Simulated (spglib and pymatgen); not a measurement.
```cif
data_Ge4Lu4Mg2
_chemical_formula_sum 'Mg2 Lu4 Ge4'
_space_group_name_H-M_alt 'P4/mbm'
_space_group_IT_number 127
_space_group_name_Hall '-P 4 2ab'
_cell_length_a 7.10267
_cell_length_b 7.10267
_cell_length_c 4.13220
_cell_angle_alpha 90.000
_cell_angle_beta 90.000
_cell_angle_gamma 90.000
loop_
_atom_site_label
_atom_site_type_symbol
_atom_site_symmetry_multiplicity
_atom_site_Wyckoff_symbol
_atom_site_fract_x
_atom_site_fract_y
_atom_site_fract_z
_atom_site_occupancy
Mg1 Mg 2 a 0.00000 0.00000 0.00000 1
Lu1 Lu 4 h 0.32320 0.17680 0.50000 1
Ge1 Ge 4 g 0.12498 0.37502 0.00000 1
```

Question: Which lines does a powder of this crystal give with Cu Kα radiation (λ = 1.54184 Å)?

Answer: Simulated powder pattern, Cu Kα, λ = 1.54184 Å (kinematic, ideal powder, no thermal factors, no anomalous dispersion; the 30 strongest lines at most, above 1 %, up to 2θ = 90°):

```
2θ (°)  I/Imax (%)    hkl
------  ----------  -----
17.66           15  (110)
21.50          9.9  (001)
25.08           16  (200)
28.09           15  (210)
33.27           27  (201)
35.65          100  (211)
35.76          4.7  (220)
40.15           18  (310)
42.11          2.7  (221)
43.82           16  (002)
46.08          4.8  (320)
47.59          2.5  (112)
51.15          5.1  (202)
51.46          3.3  (400)
52.86          5.7  (212)
53.17           12  (410)
54.84          8.8  (330)
58.01           18  (411)
59.58          7.8  (331)
60.93           11  (312)
65.46          3.4  (322)
69.84          2.6  (402)
71.28           10  (412)
71.47          4.8  (511)
72.70          7.7  (332)
73.78          2.8  (203)
75.19           12  (213)
75.69          7.6  (521)
82.57          6.9  (531)
85.29          3.2  (601)
```

The structure is the DFT-relaxed one (GGA, GGA+U or r2SCAN) of Materials Project entry mp-865129. (spglib and pymatgen; tolerance 0.01 Å.)
